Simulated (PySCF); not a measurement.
Gas-phase reaction: GeHCl3 + Ge2H6 = 3 GeHCl + 4 H

Method: PySCF energies plus ideal-gas RRHO corrections (1 bar). † marks an energy on the PBE0/def2-TZVP geometry and frequencies; other levels use their own. Open shells (unrestricted): H (multiplicity 2); the rest are closed-shell singlets. B3LYP is the form with VWN-RPA correlation. Ge: all electrons, no relativistic terms. GeHCl: computed as isolated molecules; such fragments, hydroxides, amides, oligomers or adducts are transient or little studied in the gas.

PBE0/def2-TZVP gives ΔH°(298 K) = 1216 kJ.

Problem. What do BLYP/def2-TZVP†, PBE/def2-SVP, B3LYP/def2-TZVP† give?

Solution. BLYP/def2-TZVP†: 1111 kJ; PBE/def2-SVP: 1180 kJ; B3LYP/def2-TZVP†: 1175 kJ. For scale, ΔH°(298 K) is 1216 kJ at this level, 1220 kJ at ωB97M-V/def2-TZVP†, and runs from 990 to 1360 kJ over the 19 levels computed († marks an energy on the PBE0/def2-TZVP geometry).
